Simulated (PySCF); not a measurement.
C4H4Cl2.

```xyz
10

C      1.8187     0.4410     0.0000
C      0.4843     0.5564     0.0000
Cl    -0.2295     2.1635     0.0000
C     -0.4843    -0.5564     0.0000
C     -1.8187    -0.4410     0.0000
Cl     0.2295    -2.1635     0.0000
H      2.4550     1.3263     0.0000
H      2.2815    -0.5454     0.0000
H     -2.2815     0.5454     0.0000
H     -2.4550    -1.3263     0.0000
```
Charge 0, spin multiplicity 1.

The structure is a stationary point at B3LYP-D3(BJ)/def2-SVP. Other conformers were not sampled.

The numbers are results of B3LYP/pcSseg-1 (PySCF), not measurements. Non-relativistic, no solvent.

Question: Give the absolute GIAO shielding of each atom: isotropic value and principal components (ppm). (The exact figures need the calculation; the answer reports its results.)

Answer: 
```json
[
 {"atom": "C1", "σ(iso)": "53.9", "σ11": "-47.3", "σ22": "62.9", "σ33": "145.9", "span": "193.2"},
 {"atom": "C2", "σ(iso)": "28.2", "σ11": "-74.7", "σ22": "66.4", "σ33": "92.8", "span": "167.5"},
 {"atom": "Cl3", "σ(iso)": "683.0", "σ11": "454.8", "σ22": "594.8", "σ33": "999.5", "span": "544.7"},
 {"atom": "C4", "σ(iso)": "28.2", "σ11": "-74.7", "σ22": "66.4", "σ33": "92.8", "span": "167.5"},
 {"atom": "C5", "σ(iso)": "53.9", "σ11": "-47.3", "σ22": "62.9", "σ33": "145.9", "span": "193.2"},
 {"atom": "Cl6", "σ(iso)": "683.0", "σ11": "454.8", "σ22": "594.8", "σ33": "999.5", "span": "544.7"},
 {"atom": "H7", "σ(iso)": "25.7", "σ11": "23.2", "σ22": "23.5", "σ33": "30.4", "span": "7.2"},
 {"atom": "H8", "σ(iso)": "25.2", "σ11": "22.1", "σ22": "23.0", "σ33": "30.5", "span": "8.3"},
 {"atom": "H9", "σ(iso)": "25.2", "σ11": "22.1", "σ22": "23.0", "σ33": "30.5", "span": "8.3"},
 {"atom": "H10", "σ(iso)": "25.7", "σ11": "23.2", "σ22": "23.5", "σ33": "30.4", "span": "7.2"}
]
```
